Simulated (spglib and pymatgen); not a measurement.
Consider the following.

```
BaSi12Pt5
1.0
    3.07129   -16.29848     0.00000
    3.07129    16.29848     0.00000
   -0.02168     0.00000     6.12123
Ba Si Pt
2 24 10
Cartesian
  3.07129  12.23364   0.00000
  3.07129 -12.23364   0.00000
  1.54982  -1.30388   1.54622
  4.57107   1.30388   4.57501
  4.57107  -1.30388   4.57501
  1.54982   1.30388   1.54622
  1.33314  -4.50816   3.06429
  4.78775   4.50816   3.05694
  4.78775  -4.50816   3.05694
  1.33314   4.50816   3.06429
  3.07576   4.52446   1.33933
  3.04514  -4.52446   4.78191
  3.04514   4.52446   4.78191
  3.07576  -4.52446   1.33933
  2.23115  -9.08804   0.82025
  3.88975   9.08804   5.30099
  3.88975  -9.08804   5.30099
  2.23115   9.08804   0.82025
  2.21621  -7.07028   2.26241
  3.90468   7.07028   3.85882
  3.90468  -7.07028   3.85882
  2.21621   7.07028   2.26241
  4.57933   1.30388   1.54867
  1.54156  -1.30388   4.57256
  1.54156   1.30388   4.57256
  4.57933  -1.30388   1.54867
  3.07129   2.47411   0.00000
  3.07129  -2.47411   0.00000
  0.00000   0.00000   0.00000
  3.06045  13.83741   3.06062
  3.06045 -13.83741   3.06062
  3.07129   6.64978   0.00000
  3.07129  -6.64978   0.00000
  3.06045   9.69108   3.06062
  3.06045  -9.69108   3.06062
  3.06045   0.00000   3.06062
```

Task: Determine the space group and list the independent atoms.

Result: Monoclinic, point group 2/m, Pearson symbol mS72; the primitive cell holds 36 atoms. Sites, in one of the equivalent choices of origin:

Space group C2/m (No. 12); a = 6.143 Å, b = 32.597 Å, c = 6.121 Å, α = 90.00°, β = 90.20°, γ = 90.00°

```json
[
 {"atom": "Ba", "site": "4g", "symmetry": "2", "x": "0.0000", "y": "0.1247", "z": "0.0000"},
 {"atom": "Si", "site": "8j", "symmetry": "1", "x": "0.2532", "y": "0.0400", "z": "0.2526"},
 {"atom": "Si", "site": "8j", "symmetry": "1", "x": "0.2188", "y": "0.1383", "z": "0.5006"},
 {"atom": "Si", "site": "8j", "symmetry": "1", "x": "0.0015", "y": "0.3612", "z": "0.2188"},
 {"atom": "Si", "site": "8j", "symmetry": "1", "x": "0.3637", "y": "0.2788", "z": "0.1340"},
 {"atom": "Si", "site": "8j", "symmetry": "1", "x": "0.3621", "y": "0.2169", "z": "0.3696"},
 {"atom": "Si", "site": "8j", "symmetry": "1", "x": "0.2464", "y": "0.4600", "z": "0.2530"},
 {"atom": "Pt", "site": "4g", "symmetry": "2", "x": "0.0000", "y": "0.4241", "z": "0.0000"},
 {"atom": "Pt", "site": "2a", "symmetry": "2/m", "x": "0.0000", "y": "0.0000", "z": "0.0000"},
 {"atom": "Pt", "site": "4h", "symmetry": "2", "x": "0.5000", "y": "0.4245", "z": "0.5000"},
 {"atom": "Pt", "site": "4g", "symmetry": "2", "x": "0.0000", "y": "0.2960", "z": "0.0000"},
 {"atom": "Pt", "site": "4h", "symmetry": "2", "x": "0.5000", "y": "0.2973", "z": "0.5000"},
 {"atom": "Pt", "site": "2d", "symmetry": "2/m", "x": "0.0000", "y": "0.5000", "z": "0.5000"}
]
```

The structure is the DFT-relaxed one (GGA, GGA+U or r2SCAN) of Materials Project entry mp-1214345. (spglib and pymatgen; tolerance 0.01 Å.)
